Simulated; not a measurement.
Relaxation of Al(Me)3(NH3) (start shape: seesaw, trans C/N). Method: PBE/def2-TZVP, restricted.

Input for the program:
```yaml
crystal:
  periodic: [false, false, false]
  atoms:
    - { symbol: Al, position_ang: [-0.2685, -0.4752, -0.0207] }
    - { symbol: C, position_ang: [-1.2728, 1.2643, -0.0207] }
    - { symbol: H, position_ang: [-0.879, 2.0417, -0.6836] }
    - { symbol: H, position_ang: [-1.3004, 1.7139, 0.9769] }
    - { symbol: H, position_ang: [-2.3198, 1.1324, -0.3102] }
    - { symbol: C, position_ang: [1.7397, -0.4752, -0.0207] }
    - { symbol: H, position_ang: [2.1613, 0.5336, 0.047] }
    - { symbol: H, position_ang: [2.2119, -0.9398, -0.8937] }
    - { symbol: H, position_ang: [2.1336, -1.0154, 0.8463] }
    - { symbol: C, position_ang: [-0.2685, -0.4752, -2.0285] }
    - { symbol: H, position_ang: [-0.7024, 0.4471, -2.4287] }
    - { symbol: H, position_ang: [-0.8777, -1.2872, -2.4389] }
    - { symbol: H, position_ang: [0.7126, -0.5706, -2.5046] }
    - { symbol: N, position_ang: [-0.2685, -0.4752, 2.1069] }
    - { symbol: H, position_ang: [-0.9856, -1.0981, 2.4646] }
    - { symbol: H, position_ang: [-0.4495, 0.462, 2.452] }
    - { symbol: H, position_ang: [0.6335, -0.7829, 2.4568] }
basis:
  gaussian: { orbitals: def2-TZVP }
hamiltonian:
  xc: pbe
magnetization:
  spin_polarized: false
relax:
  f_tol: 0.004
  max_steps: 150
  escape_saddle: false
```

Output:

```
[...]
integrals: 0.17 GiB planned
1482 factors; their error is unknown
mean field: 1.16 GiB planned
mean field -11386.84973005 eV, -418.4590092954 hartree, gradient 1.9e-5 eV, S^2 0.000000; 0 other end points of the search recorded, 0 dependent functions left out
the calculation of the forces begins
reference -11386.84978343 eV, -418.4590112572 hartree; 25, 25 occupied and 208, 208 virtual orbitals, 1482 factors
relax step  19: F+E_penalty+E_count = -11386.84973005 eV  Δ(F+E_penalty+E_count) = -9.055e-4 eV  max|allowed force component| = 1.844e-1 eV/Å  Δτ_max = 0.0861 Å  (29 SCF iters, accepted)
these checks for a lower state are left out or cut short: starts, cluster_reference, orbital_swaps, neighbouring_geometries, increment
integrals: 0.17 GiB planned
1482 factors; their error is unknown
mean field: 1.16 GiB planned
mean field -11386.85050820 eV, -418.4590378919 hartree, gradient 1.8e-5 eV, S^2 0.000000; 0 other end points of the search recorded, 0 dependent functions left out
the calculation of the forces begins
reference -11386.85056152 eV, -418.4590398513 hartree; 25, 25 occupied and 208, 208 virtual orbitals, 1482 factors
relax step  20: F+E_penalty+E_count = -11386.85050820 eV  Δ(F+E_penalty+E_count) = -7.782e-4 eV  max|allowed force component| = 1.402e-1 eV/Å  Δτ_max = 0.0426 Å  (29 SCF iters, accepted)
these checks for a lower state are left out or cut short: starts, cluster_reference, orbital_swaps, neighbouring_geometries, increment
integrals: 0.17 GiB planned
1482 factors; their error is unknown
mean field: 1.16 GiB planned
mean field evaluation 160: about -11386.8528 eV, gradient 1.9e-5 eV
mean field -11386.85279522 eV, -418.4591219382 hartree, gradient 1.9e-5 eV, S^2 0.000000; 0 other end points of the search recorded, 0 dependent functions left out
the calculation of the forces begins
reference -11386.85284854 eV, -418.4591238978 hartree; 25, 25 occupied and 208, 208 virtual orbitals, 1482 factors
relax step  21: F+E_penalty+E_count = -11386.85279522 eV  Δ(F+E_penalty+E_count) = -2.287e-3 eV  max|allowed force component| = 4.641e-3 eV/Å  Δτ_max = 0.0277 Å  (30 SCF iters, accepted)
these checks for a lower state are left out or cut short: starts, cluster_reference, orbital_swaps, neighbouring_geometries, increment
integrals: 0.17 GiB planned
1482 factors; their error is unknown
mean field: 1.16 GiB planned
mean field -11386.85298938 eV, -418.4591290737 hartree, gradient 1.8e-5 eV, S^2 0.000000; 0 other end points of the search recorded, 0 dependent functions left out
the calculation of the forces begins
reference -11386.85304270 eV, -418.4591310329 hartree; 25, 25 occupied and 208, 208 virtual orbitals, 1482 factors
relax step  22: F+E_penalty+E_count = -11386.85298938 eV  Δ(F+E_penalty+E_count) = -1.942e-4 eV  max|allowed force component| = 3.312e-2 eV/Å  Δτ_max = 0.0358 Å  (29 SCF iters, accepted)
these checks for a lower state are left out or cut short: starts, cluster_reference, orbital_swaps, neighbouring_geometries, increment
integrals: 0.17 GiB planned
1482 factors; their error is unknown
mean field: 1.16 GiB planned
mean field -11386.85311382 eV, -418.4591336466 hartree, gradient 1.9e-5 eV, S^2 0.000000; 0 other end points of the search recorded, 0 dependent functions left out
the calculation of the forces begins
reference -11386.85316713 eV, -418.4591356057 hartree; 25, 25 occupied and 208, 208 virtual orbitals, 1482 factors
relax step  23: F+E_penalty+E_count = -11386.85311382 eV  Δ(F+E_penalty+E_count) = -1.244e-4 eV  max|allowed force component| = 1.008e-2 eV/Å  Δτ_max = 0.0075 Å  (31 SCF iters, accepted)
these checks for a lower state are left out or cut short: starts, cluster_reference, orbital_swaps, neighbouring_geometries, increment
integrals: 0.17 GiB planned
1482 factors; their error is unknown
mean field: 1.16 GiB planned
mean field -11386.85314292 eV, -418.4591347160 hartree, gradient 1.9e-5 eV, S^2 0.000000; 0 other end points of the search recorded, 0 dependent functions left out
the calculation of the forces begins
reference -11386.85319622 eV, -418.4591366747 hartree; 25, 25 occupied and 208, 208 virtual orbitals, 1482 factors
relax step  24: F+E_penalty+E_count = -11386.85314292 eV  Δ(F+E_penalty+E_count) = -2.910e-5 eV  max|allowed force component| = 2.053e-3 eV/Å  Δτ_max = 0.0100 Å  (30 SCF iters, accepted)
these checks for a lower state are left out or cut short: starts, cluster_reference, orbital_swaps, neighbouring_geometries, increment
integrals: 0.17 GiB planned
1482 factors; their error is unknown
mean field: 1.16 GiB planned
mean field -11386.85315677 eV, -418.4591352250 hartree, gradient 1.9e-5 eV, S^2 0.000000; 0 other end points of the search recorded, 0 dependent functions left out
the calculation of the forces begins
reference -11386.85321006 eV, -418.4591371833 hartree; 25, 25 occupied and 208, 208 virtual orbitals, 1482 factors
relax step  25: F+E_penalty+E_count = -11386.85315677 eV  Δ(F+E_penalty+E_count) = -1.385e-5 eV  max|allowed force component| = 3.701e-3 eV/Å  Δτ_max = 0.0125 Å  (30 SCF iters, accepted)
these checks for a lower state are left out or cut short: starts, cluster_reference, orbital_swaps, neighbouring_geometries, increment
integrals: 0.17 GiB planned
1482 factors; their error is unknown
mean field: 1.16 GiB planned
mean field evaluation 192: about -11386.8529 eV, gradient 4.6e-1 eV
mean field -11386.85316428 eV, -418.4591355011 hartree, gradient 1.8e-5 eV, S^2 0.000000; 0 other end points of the search recorded, 0 dependent functions left out
the calculation of the forces begins
reference -11386.85321756 eV, -418.4591374592 hartree; 25, 25 occupied and 208, 208 virtual orbitals, 1482 factors
relax step  26: F+E_penalty+E_count = -11386.85316428 eV  Δ(F+E_penalty+E_count) = -7.513e-6 eV  max|allowed force component| = 5.141e-3 eV/Å  Δτ_max = 0.0116 Å  (30 SCF iters, accepted)
these checks for a lower state are left out or cut short: starts, cluster_reference, orbital_swaps, neighbouring_geometries, increment
integrals: 0.17 GiB planned
1482 factors; their error is unknown
mean field: 1.16 GiB planned
mean field -11386.85316886 eV, -418.4591356695 hartree, gradient 1.8e-5 eV, S^2 0.000000; 0 other end points of the search recorded, 0 dependent functions left out
the calculation of the forces begins
reference -11386.85322214 eV, -418.4591376274 hartree; 25, 25 occupied and 208, 208 virtual orbitals, 1482 factors
relax step  27: F+E_penalty+E_count = -11386.85316886 eV  Δ(F+E_penalty+E_count) = -4.581e-6 eV  max|allowed force component| = 2.131e-3 eV/Å  Δτ_max = 0.0033 Å  (30 SCF iters, accepted)
integrals: 0.17 GiB planned
1482 factors; their error is unknown
mean field: 1.16 GiB planned
mean field evaluation 224: about -11386.8532 eV, gradient 4.0e-4 eV
mean field -11386.85316886 eV, -418.4591356695 hartree, gradient 1.8e-5 eV, S^2 0.000000; 1 other end points of the search recorded, 0 dependent functions left out
the calculation of the forces begins
reference -11386.85322214 eV, -418.4591376274 hartree; 25, 25 occupied and 208, 208 virtual orbitals, 1482 factors
Total energy: -11386.85322214 eV, -418.4591376274 hartree
Atom 0 at     0.073171     0.164576    -0.206665 Å, force     0.000210    -0.000177    -0.000246 eV/Å
Atom 1 at    -1.014396     1.774874     0.240316 Å, force    -0.000231     0.000080     0.000192 eV/Å
Atom 2 at    -0.850819     2.575162    -0.501178 Å, force     0.000113    -0.000124    -0.000010 eV/Å
Atom 3 at    -0.760370     2.212917     1.220846 Å, force    -0.000038     0.000018    -0.000088 eV/Å
Atom 4 at    -2.100547     1.579620     0.241661 Å, force     0.000133     0.000010    -0.000019 eV/Å
Atom 5 at     2.036697     0.272371     0.123009 Å, force    -0.000967     0.000047    -0.000212 eV/Å
Atom 6 at     2.524883     0.911840    -0.631832 Å, force     0.000377    -0.000006     0.000091 eV/Å
Atom 7 at     2.542123    -0.706859     0.064121 Å, force     0.000338    -0.000048    -0.000043 eV/Å
Atom 8 at     2.289937     0.711977     1.103028 Å, force    -0.000077    -0.000114    -0.000008 eV/Å
Atom 9 at    -0.530591    -0.941212    -1.752135 Å, force     0.000521     0.000594     0.001595 eV/Å
Atom 10 at    -0.313201    -0.431260    -2.705896 Å, force    -0.000031     0.000182    -0.000862 eV/Å
Atom 11 at    -1.617207    -1.133670    -1.751401 Å, force    -0.000497    -0.000081     0.000099 eV/Å
Atom 12 at    -0.025683    -1.920785    -1.809601 Å, force     0.000299    -0.000587    -0.000398 eV/Å
Atom 13 at    -0.488903    -1.099779     1.380947 Å, force    -0.001135     0.000029     0.001090 eV/Å
Atom 14 at    -1.497376    -1.276425     1.376797 Å, force     0.002131    -0.000223     0.000005 eV/Å
Atom 15 at    -0.251492    -0.687126     2.287359 Å, force    -0.000085    -0.001233    -0.001537 eV/Å
Atom 16 at    -0.016326    -2.006021     1.320824 Å, force    -0.001060     0.001634     0.000352 eV/Å
Dipole moment:    -0.270241    -0.607723     0.763168 e Å
```

Vibrations at the relaxed geometry, end of the output:

```
Atom 10 at    -0.313201    -0.431260    -2.705896 Å, force    -0.000047     0.000190    -0.000873 eV/Å
Atom 11 at    -1.617207    -1.133670    -1.751401 Å, force    -0.000520     0.000073     0.000084 eV/Å
Atom 12 at    -0.025683    -1.920786    -1.809601 Å, force     0.000333    -0.000605    -0.000415 eV/Å
Atom 13 at    -0.488903    -1.099779     1.380947 Å, force    -0.001145    -0.000053     0.001147 eV/Å
Atom 14 at    -1.497376    -1.276425     1.376797 Å, force     0.002111    -0.000211     0.000075 eV/Å
Atom 15 at    -0.251492    -0.687126     2.287359 Å, force    -0.000134    -0.001213    -0.001568 eV/Å
Atom 16 at    -0.016327    -2.006021     1.320825 Å, force    -0.000951     0.001725     0.000248 eV/Å
Dipole moment:    -0.270244    -0.607723     0.763172 e Å
Vibrations: 81.36 104.02 108.42 108.75 127.31 127.79 163.83 163.97 173.70 365.23 499.25 499.50 500.75 545.32 586.26 586.31 644.27 644.50 692.49 728.59 728.71 1176.27 1176.36 1177.42 1193.91 1399.20 1399.23 1403.60 1412.82 1412.84 1412.84 1605.74 1605.92 2938.59 2938.73 2940.69 3007.92 3008.93 3009.07 3011.30 3011.45 3012.74 3373.32 3487.84 3487.95 cm⁻¹, zero-point energy 3.830183 eV
```

Outcome: the intended bonds are there, in a shape that is four-coordinate with largest angles of 117° and 117°; minimum. Bonds are judged by distance (1.2 times the sum of covalent radii, 1.32 for bridging hydrogen, 1.5 where pieces are held stiffly; atoms across a flat four-ring of two O, N, S or halogen bridges, and doubly bridged s-block atoms, are not joined).
